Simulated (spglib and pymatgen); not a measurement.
Space group I4/mmm (No. 139); a = b = 3.587 Å, c = 7.939 Å, α = β = γ = 90.00°

| atom | site | symmetry | x | y | z |
|---|---|---|---|---|---|
| Zn | 4d | -4m2 | 0.0000 | 0.5000 | 0.2500 |
| Zn | 2b | 4/mmm | 0.0000 | 0.0000 | 0.5000 |
| Co | 2a | 4/mmm | 0.0000 | 0.0000 | 0.0000 |

**Question.** Do the factor-group analysis of the Γ-point phonons.

**Answer.** Point group 4/mmm, 4 atoms in the primitive cell, 12 modes. Γ = B1g + Eg + 3A2u + 3Eu. Acoustic: A2u + Eu. IR active: 2A2u + 2Eu. Raman active: B1g + Eg. Silent: none. (Labels as in phonopy's character tables, standard setting.)

Coordinates from mp-971948 of the Materials Project (computed, not measured). By spglib and pymatgen, symprec 0.01 Å.
